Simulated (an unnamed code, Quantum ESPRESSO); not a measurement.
**Mo1-xWxS2 sheet: energy of mixing**

What does it cost to mix the two end members?

Calculated with Quantum ESPRESSO 7.5, PBEsol, PseudoDojo 0.4.1 norm-conserving potentials, cutoff 1170 eV, Fermi–Dirac smearing 0.02 eV, k-mesh 5×5×2, no spin polarisation, no spin-orbit coupling.

Each composition is one ordered cell of the monolayer structure with 4 sites to fill (x is the share of W on the Mo sites), chosen so that its near-neighbour pairs are as close to random as the cell allows, with the vacuum held and the sheet relaxed in its plane. The cell at x = 0.5: a = 6.2887 Å, b = 6.2886 Å, c = 18.1303 Å, α = 90.00°, β = 90.00°, γ = 120.00°.

```csv
atom,x,y,z
W,0.3342,0.1671,0.5000
W,0.3342,0.6671,0.5000
Mo,0.8325,0.1663,0.5000
Mo,0.8325,0.6663,0.5000
S,0.1667,0.3333,0.4139
S,0.1667,0.3333,0.5861
S,0.1667,0.8333,0.4139
S,0.1667,0.8333,0.5861
S,0.6666,0.3333,0.4138
S,0.6666,0.3333,0.5862
S,0.6666,0.8333,0.4138
S,0.6666,0.8333,0.5862
```

```
   x  formula  space group  mixing energy for each mixed site (meV)
   0     MoS2        P-6m2                                      0.0
 0.5    MoWS4         Pmm2                                     −6.5
0.75   MoW3S8        P-6m2                                     −4.9
   1      WS2        P-6m2                                      0.0
```

**Question.** Fit the trend and give the value at x = 0.25, a row left out above.

The law is y = (1 − x) y0 + x y1 − b x(1 − x). With w = x(1 − x) and δ the distance of each inner row from the straight line, b = −Σδw/Σw².

| x | w | δ |
| --- | --- | --- |
| 0.5 | 0.2500 | −6.5 |
| 0.75 | 0.1875 | −4.9 |

Σδw = −2.544 and Σw² = 0.09766, so b = 26 meV. At x = 0.25 the law gives −4.9 meV. The run itself gives −4.9 meV, so the estimate misses by 0.0 meV, a rounding's worth.

The interaction parameter of a regular solution is Ω = −b = −26 meV for each mixed site. It is negative, so mixing lowers the energy and ordering is more likely than separation.

One small ordered cell stands for each composition, so a random alloy may differ.

Wall times in the study that this comes from, which may hold more runs than are used here, on shared hosts:

| program | run | level | formula | atoms | k-mesh | cutoff | hardware | wall time |
| --- | --- | --- | --- | --- | --- | --- | --- | --- |
| unnamed code | cell relaxation | PBE-D3(BJ) | MoS2 | 6 | 10×10×3 | 600 eV | 4 threads of Arm Neoverse V2 | 13 s |
| unnamed code | cell relaxation | PBE-D3(BJ) | WS2 | 6 | 10×10×3 | 600 eV | 4 threads of Arm Neoverse V2 | 13 s |

[Logs are printed without paths, hosts, clocks, repeated set-up lines and the standing remarks that a program may print on its own settings, such as how far it seeks lower states.]
